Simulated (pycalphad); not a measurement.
An equivalent pycalphad script:

```python
from pycalphad import Database, equilibrium, calculate, variables as v
import numpy as np
db = Database('COST507.tdb')
comps = ['MG', 'ZN', 'CR', 'VA']
phases = ['BCC_A2', 'CRZN13', 'CRZN17', 'HCP_A3', 'HCP_ZN', 'LAVES_C14', 'LIQUID', 'MG2ZN11', 'MG2ZN3', 'MG7ZN3', 'MGZN', 'MGZN2']
eq = equilibrium(db, comps, phases, {v.X('ZN'): 0.0033, v.X('CR'): 0.0049, v.T: np.arange(1450, 349, -20), v.P: 101325, v.N: 1}, output=['HM', 'SM'])
```

All values are pycalphad results on the COST 507 light-alloy database (1999) (1 atm), not direct measurements. No gas phase is included, though pure Mg and Zn would boil below 1177 °C. These are 1990s assessments: newer ones move some temperatures and phases. The system is extrapolated from its subsystems; higher-order compounds may be missing. Amounts are mole fractions of atoms. Diffusion is slow at the low end, where real alloys seldom reach equilibrium.

Results at three of the temperatures:

```
T = 1330.00 K, P = 101325 Pa, N = 1 mol of atoms
G = -74117 J/mol, H = 40100 J/mol, S = 85.88 J/(mol K)  (SER reference)
chemical potentials (J/mol): Mg -73917, Zn -159850, Cr -56847
phase             fraction      x(Mg)      x(Zn)      x(Cr)
LIQUID              0.9954     0.9964     0.0033   0.000267
BCC_A2              0.0046   4.56e-05   6.08e-08     1.0000
```

```
T = 1290.00 K, P = 101325 Pa, N = 1 mol of atoms
G = -70703 J/mol, H = 38721 J/mol, S = 84.83 J/(mol K)  (SER reference)
chemical potentials (J/mol): Mg -70506, Zn -154505, Cr -54235
phase             fraction      x(Mg)      x(Zn)      x(Cr)
LIQUID              0.9953     0.9965     0.0033   0.000198
BCC_A2              0.0047   4.63e-05   5.83e-08     1.0000
```

```
T = 850.00 K, P = 101325 Pa, N = 1 mol of atoms
G = -36911 J/mol, H = 15424 J/mol, S = 61.57 J/(mol K)  (SER reference)
chemical potentials (J/mol): Mg -36809, Zn -79831, Cr -28650
phase             fraction      x(Mg)      x(Zn)      x(Cr)
HCP_A3              0.9951     0.9966     0.0033   3.55e-05
BCC_A2              0.0049   5.49e-05   4.02e-07     0.9999
```

Changes of the phase set, refined by bisection:

| T (°C) | phases above | phases below |
|---|---|---|
| 647.3 | BCC_A2 + LIQUID | BCC_A2 + HCP_A3 + LIQUID |
| 616.5 | BCC_A2 + HCP_A3 + LIQUID | BCC_A2 + HCP_A3 |
| 82.3 | BCC_A2 + HCP_A3 | BCC_A2 + HCP_A3 + MGZN |

Database names, with the compositions (at.%) that they take in these runs: MGZN: Zn 52 Mg 48. BCC_A2 is bcc; HCP_A3 is hcp.
